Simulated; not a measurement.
## A self-consistent single point of FeGe (I4_1md, 4 atoms in the cell) with the unnamed code

Level of theory: PBE (plane waves, PAW; the unnamed code).

Input as run:

Input for the unnamed code:
```yaml
# FeGe
crystal:
  lattice:
    - [-1.611572, 1.611572, 5.455986]
    - [1.611572, -1.611572, 5.455986]
    - [1.611572, 1.611572, -5.455986]
  atoms:
    - { symbol: Fe, position: [0.750000, 0.750000, 0.000000], spin: 4.0 }
    - { symbol: Fe, position: [0.500000, 0.000000, 0.500000], spin: 4.0 }
    - { symbol: Ge, position: [0.166000, 0.166000, 0.000000] }
    - { symbol: Ge, position: [0.916000, 0.416000, 0.500000] }
basis:
  ecutwfc: 420.0
kpoints:
  mp_grid: { grid: [7, 7, 7] }
hamiltonian:
  xc: pbe
  pseudopotentials: { kind: paw }
magnetization:
  spin_polarized: true
scf:
  occupations: { method: gaussian, width: 0.136 }
output:
  forces: true
  eigenvalues: true
  stress: true
```

The program printed (abridged):

```
basis.fft_grid_basis auto: the FFT boxes are laid along the combinations [[1, 0, 1], [0, 1, 1], [0, 0, 1]] of the cell's own vectors, 3.223, 3.223 and 5.913 Å …
Pseudopotentials: kind: paw
Pseudopotential: Fe, paw, valence charge 16
Pseudopotential: Ge, paw, valence charge 14
Crystal: 4 atoms, lattice volume = 56.680 Å³
Basis set: ecut = 420 eV, 1103 PW (Γ), FFT grids on a1+a3, a2+a3, a3, exchange–correlation on 48×48×80 points (8 copies of the dense FFT grid, shifted against one another)
Bands: 41, of which v1, the nominal top of the filled ones, is band 30 counted from 1 (29 counted from 0)
Symmetry: 8 space group operations
Space group: I41md (ITA 109), of the structure as read, at distance tolerance 3.8e-5 Å
Magnetic group: BNS 109.239 (UNI 899), of the structure as read, at distance tolerance 3.8e-5 Å
k-points: 40 of 343 (time reversal used)
Initial density: superposition of atomic densities (chi_scale 0.1, normalization cell)
Starting moments: Σ|m| = 8 μB on 2 of 4 sites
Initial wavefunctions: pseudopotential atomic-orbital guess
Eigensolver: davidson
Functional: x = pbe(κ = 0.804, μ = 0.2195149727645171), c = pbe(β = 0.06672455060314922)
iter 1 solved again at ethr=1.66e-3 eV; its pass at ethr=3.10e-3 eV (dr2=9.95e-1 eV) is discarded
SCF iter   1: F=—  HF=-17549.971959 eV  |F-HF|=—  |Δ(HF+E_count)|=         —  Δρ=1.31e-1 (↑1.31e-1 ↓8.97e-2)  dr2=1.00e0  dr2_m=6.18e0  M=4.083 μB ∫|m|=4.854 μB  β_m=0.30  ethr=1.66e-3  ⟨swp⟩=1.1  Hψ=15016  notcnv=0
Mixer restart at iter 1: flushing history
all-band conjugate gradients solve this SCF's bands
preconditioner: auto → Kerker (q_TF=auto, 2.754 Å⁻¹)
spin=Collinear: Kerker preconditioning applied to the charge; magnetization (m = ρ↑ − ρ↓) channel mixes plain (no charge-response kernel on spin).
SCF iter   2: F=—  HF=-17549.445502 eV  |F-HF|=—  |Δ(HF+E_count)|=   5.26e-1  Δρ=8.16e-2 (↑8.16e-2 ↓8.10e-2)  dr2=2.34e-1  dr2_m=3.37e0  M=3.936 μB ∫|m|=4.719 μB  β_m=0.65  ethr=1.66e-3  ⟨swp⟩=2.0  Hψ=4292  notcnv=0
SCF iter   3: F=—  HF=-17550.996839 eV  |F-HF|=—  |Δ(HF+E_count)|=         —  Δρ=5.03e-2 (↑5.03e-2 ↓2.01e-2)  dr2=3.81e-1  dr2_m=5.54e-1  M=3.288 μB ∫|m|=4.011 μB  β_m=0.65  ethr=3.90e-4  ⟨swp⟩=3.0  Hψ=7511  notcnv=0  defer=206
Mixer restart at iter 3: flushing history
SCF iter   4: F=—  HF=-17550.748837 eV  |F-HF|=—  |Δ(HF+E_count)|=   2.48e-1  Δρ=3.05e-2 (↑7.61e-3 ↓3.05e-2)  dr2=7.51e-1  dr2_m=7.80e-2  M=3.214 μB ∫|m|=3.942 μB  β_m=0.63  ethr=3.90e-4  ⟨swp⟩=2.8  Hψ=6815  notcnv=0  defer=332
SCF iter   5: F=—  HF=-17550.700935 eV  |F-HF|=—  |Δ(HF+E_count)|=   4.79e-2  Δρ=2.01e-2 (↑2.01e-2 ↓1.06e-2)  dr2=5.57e-2  dr2_m=1.06e-1  M=3.072 μB ∫|m|=3.769 μB  β_m=0.81  ethr=3.90e-4  ⟨swp⟩=2.3  Hψ=6572  notcnv=0  defer=332
SCF iter   6: F=—  HF=-17550.672862 eV  |F-HF|=—  |Δ(HF+E_count)|=   2.81e-2  Δρ=1.21e-2 (↑1.21e-2 ↓2.60e-3)  dr2=4.91e-2  dr2_m=1.88e-2  M=2.969 μB ∫|m|=3.646 μB  β_m=0.91  ethr=9.29e-5  ⟨swp⟩=2.1  Hψ=5014  notcnv=0  defer=332
SCF iter   7: F=—  HF=-17550.659166 eV  |F-HF|=—  |Δ(HF+E_count)|=   1.37e-2  Δρ=3.85e-3 (↑3.85e-3 ↓9.12e-4)  dr2=6.74e-3  dr2_m=1.62e-3  M=2.930 μB ∫|m|=3.602 μB  β_m=0.78  ethr=8.18e-5  ⟨swp⟩=2.4  Hψ=5132  notcnv=0  defer=332
SCF iter   8: F=—  HF=-17550.656596 eV  |F-HF|=—  |Δ(HF+E_count)|=   2.57e-3  Δρ=6.21e-4 (↑6.21e-4 ↓4.04e-4)  dr2=1.26e-4  dr2_m=1.04e-4  M=2.922 μB ∫|m|=3.593 μB  β_m=0.77  ethr=1.12e-5  ⟨swp⟩=2.0  Hψ=5233  notcnv=0  defer=332
SCF iter   9: F=—  HF=-17550.656588 eV  |F-HF|=—  |Δ(HF+E_count)|=   7.31e-6  Δρ=3.71e-4 (↑1.96e-4 ↓3.71e-4)  dr2=1.94e-5  dr2_m=3.72e-5  M=2.908 μB ∫|m|=3.579 μB  β_m=0.89  ethr=2.10e-7  ⟨swp⟩=2.0  Hψ=5678  notcnv=0  defer=332
SCF iter  10: F=—  HF=-17550.656604 eV  |F-HF|=—  |Δ(HF+E_count)|=   1.58e-5  Δρ=1.39e-4 (↑1.39e-4 ↓7.17e-5)  dr2=2.31e-5  dr2_m=1.20e-6  M=2.895 μB ∫|m|=3.565 μB  β_m=0.94  ethr=3.24e-8  ⟨swp⟩=2.0  Hψ=5705  notcnv=0  defer=332
SCF iter  11: F=—  HF=-17550.656600 eV  |F-HF|=—  |Δ(HF+E_count)|=   3.88e-6  Δρ=7.14e-5 (↑3.88e-5 ↓7.14e-5)  dr2=8.54e-7  dr2_m=1.49e-6  M=2.894 μB ∫|m|=3.563 μB  β_m=0.97  ethr=3.24e-8  ⟨swp⟩=2.0  Hψ=4075  notcnv=0  defer=332
SCF iter  12: F=—  HF=-17550.656601 eV  |F-HF|=—  |Δ(HF+E_count)|=   7.12e-7  Δρ=2.01e-5 (↑2.01e-5 ↓1.44e-5)  dr2=1.22e-7  dr2_m=1.35e-7  M=2.891 μB ∫|m|=3.560 μB  β_m=0.99  ethr=1.42e-9  ⟨swp⟩=2.0  Hψ=4926  notcnv=0  defer=332
SCF iter  13: F=—  HF=-17550.656601 eV  |F-HF|=—  |Δ(HF+E_count)|=   2.10e-8  Δρ=1.01e-5 (↑2.70e-6 ↓1.01e-5)  dr2=4.25e-8  dr2_m=1.95e-8  M=2.890 μB ∫|m|=3.559 μB  β_m=0.98  ethr=2.03e-10  ⟨swp⟩=2.0  Hψ=4853  notcnv=0  defer=332
SCF iter  14: F=-17550.656601 eV  HF=-17550.656601 eV  |F-HF|=3.19e-8  |Δ(HF+E_count)|=   1.08e-8  Δρ=6.00e-6 (↑2.06e-6 ↓6.00e-6)  dr2=3.54e-8  dr2_m=2.35e-9  M=2.890 μB ∫|m|=3.559 μB  ethr=7.09e-11  ⟨swp⟩=6.7  Hψ=12653  notcnv=0
SCF 1 converged in 14 iterations: F = -17550.656601 eV  dr2 = 3.54e-8
SCF converged after 14 iterations
Magnetization: 2.8898 μB (31.4449 up, 28.5551 down)
Absolute magnetization: 3.5599 μB (∫|ρ↑−ρ↓|, with the PAW one-centre terms)
Spin contamination: 0.1138 ħ² per cell (⟨S²⟩ above its minimum at these occupations)
Per-site moments (μB) at R_I (Å): [(1.5771638124772063, 1.0001137530797015), (1.577163812477207, 1.0001137530797017), (-0.06612759343332214, 1.0001137530797017), (-0.0661275934333221, 1.0001137530797015)]
Free energy (F): -17550.656601 eV
Harris-Foulkes:  -17550.656601 eV  (|F-HF|=3.19e-8)
Internal energy: -17550.617415 eV  (E = F + TS)
E sigma→0 (E₀):  -17550.637008 eV
Entropy (-TS):   -0.039186 eV (-9.796 meV/atom)
Fermi energy:    14.859978 eV
--- Per-component energies (eV) ---
  E_band       = -660.847051
  E_kinetic    = 929.753291
  E_local      = -8747.575076  (includes V_loc(G=0)·N_el)
  E_nonlocal   = 1276.726828
  E_hartree    = 3770.908271
  E_xc         = -387.660911
  E_vxc        = -433.953497  (∫ρ·V_xc dr)
  E_paw        = -6774.722755  (= ΣΔE_a)
  E_vpaw       = -1227.633010  (= ΣTr[D̂ρ^β])
  E_aug_tail   = 0.002617  (compensation charges beyond the density's cutoff)
  E_ewald      = -7618.049679
  E_smearing   = -0.039186  (= −TS)
  E_closure    = 0.000000  (closes the sum)
  Σ components = -17550.656601   (vs F -17550.656601, Δ=0.00e0)
--- Forces (eV/Å), atoms counted from 1 ---
  atom   1  Fe     0.00000000    -0.00000000    -0.26152604
  atom   2  Fe    -0.00000000     0.00000000    -0.26152604
  atom   3  Ge     0.00000000     0.00000000     0.26152997
  atom   4  Ge    -0.00000000    -0.00000000     0.26152997
  max |Σ_I F_I| component: 7.86e-6 eV/Å
--- Stress (GPa, compression-positive) ---
       -2.775745       0.000000      -0.000000
        0.000000      -2.775745       0.000000
       -0.000000      -0.000000      -3.367298
  P = ⅓ Tr σ = -2.9729 GPa (-29.729 kbar)
  The stress holds the Pulay correction. Without it, at fixed plane waves, as pw.x and ABINIT print it: P = -3.0307 GPa
--- Band table (eV; the first three rows and the last of 80) ---
  k-point 0 ↑: bands = ["-72.8140", "-72.8118", "-38.9405", "-38.9405", "-38.9298", "-38.9031", "-38.8280", "-38.8280", "-9.5354", "-9.5298", "-9.5263", "-9.5223", "-9.5223", "-9.5149", "-9.5028", "-9.4937", "-9.4929", "-9.4929", "2.4874", "6.0878", [...]
  k-point 1 ↑: bands = ["-72.8136", "-72.8116", "-38.9436", "-38.9435", "-38.9277", "-38.9039", "-38.8306", "-38.8306", "-9.5344", "-9.5309", "-9.5223", "-9.5155", "-9.5122", "-9.5077", "-9.5044", "-9.4993", "-9.4961", "-9.4934", "3.0518", "6.4477", [...]
  k-point 2 ↑: bands = ["-72.8125", "-72.8112", "-38.9502", "-38.9500", "-38.9226", "-38.9064", "-38.8362", "-38.8362", "-9.5400", "-9.5374", "-9.5194", "-9.5169", "-9.5142", "-9.5096", "-9.4902", "-9.4883", "-9.4806", "-9.4794", "4.6122", "7.2333", [...]
  k-point 39 ↓: bands = ["-71.0032", "-71.0031", "-37.2206", "-37.2168", "-37.1077", "-37.1063", "-37.0584", "-37.0551", "-9.5612", "-9.5566", "-9.5481", "-9.5476", "-9.5295", "-9.5226", "-9.5176", "-9.5171", "-9.5051", "-9.5030", "3.8863", [...]
```

The run converged in 14 iterations.

The starting cell was generated: these elements placed on a structure prototype, without a prior relaxation; it need not be a known phase or ordering of this composition. Its lattice was rescaled by a random factor within 2.5 % of one. The magnetic order is the one reached from the typed start; others were not searched systematically. The unnamed code's pressure includes its estimate of the finite-basis (Pulay) stress.

Cost on one core of a shared machine: roughly 40 s.
